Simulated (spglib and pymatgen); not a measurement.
Given:

```
CELL_PARAMETERS angstrom
      7.78571     0.00000     0.00000
      0.00000     7.78571     0.00000
      0.00000     0.00000     3.59184
ATOMIC_POSITIONS crystal
  Er 0.17066 0.67066 0.50000
  Er 0.82934 0.32934 0.50000
  Er 0.32934 0.17066 0.50000
  Er 0.67066 0.82934 0.50000
  Pd 0.12560 0.37440 0.00000
  Pd 0.87440 0.62560 0.00000
  Pd 0.62560 0.12560 0.00000
  Pd 0.37440 0.87440 0.00000
  Pb 0.00000 0.00000 0.00000
  Pb 0.50000 0.50000 0.00000
```

Question: Reduce this cell to its standard setting and name the space group.

Answer: Tetragonal, point group 4/mmm, Pearson symbol tP10; the primitive cell holds 10 atoms. Sites, in one of the equivalent choices of origin:

Space group P4/mbm (No. 127); a = 7.7857 Å, b = 7.7857 Å, c = 3.5918 Å, α = 90.00°, β = 90.00°, γ = 90.00°

```
atom  site  symmetry       x       y       z
----  ----  --------  ------  ------  ------
Er      4h      m.2m  0.3293  0.1707  0.5000
Pd      4g      m.2m  0.1256  0.3744  0.0000
Pb      2a     4/m..  0.0000  0.0000  0.0000
```

Structure: Materials Project mp-31090, relaxed with DFT. By spglib and pymatgen, symprec 0.01 Å.
